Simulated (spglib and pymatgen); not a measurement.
An unreduced description of a crystal follows.

```yaml
crystal:
  lattice:
    - [7.35460, -1.09984, 4.14255]
    - [15.01286, 3.80932, 7.07677]
    - [5.32030, -3.54632, 7.10468]
  atoms:
    - { symbol: Fe, position: [0.00084, 0.91148, 0.67260] }
    - { symbol: Fe, position: [0.12654, 0.28578, 0.54690] }
    - { symbol: Ge, position: [0.26762, 0.14470, 0.40582] }
    - { symbol: Ge, position: [0.56538, 0.34694, 0.10806] }
    - { symbol: Ge, position: [0.85976, 0.05256, 0.81368] }
    - { symbol: Ge, position: [0.56200, 0.85032, 0.11144] }
    - { symbol: Pr, position: [0.20785, 0.70447, 0.46559] }
    - { symbol: Pr, position: [0.91953, 0.49279, 0.75391] }
```

Q: What is the symmetry of this crystal? Give space group, standard cell and sites.

A: Orthorhombic, point group mmm, Pearson symbol oS16; the primitive cell holds 8 atoms. Sites, in one of the equivalent choices of origin:

Space group Cmcm (No. 63); a = 4.332 Å, b = 16.465 Å, c = 4.347 Å, α = β = γ = 90.00°

| atom | site | symmetry | x | y | z |
|---|---|---|---|---|---|
| Pr | 4c | m2m | 0.0000 | 0.1058 | 0.7500 |
| Fe | 4c | m2m | 0.0000 | 0.6871 | 0.2500 |
| Ge | 4c | m2m | 0.0000 | 0.5461 | 0.2500 |
| Ge | 4c | m2m | 0.0000 | 0.2517 | 0.2500 |

Structure: Materials Project mp-978101, relaxed with DFT. Analysis: spglib and pymatgen, 0.01 Å.
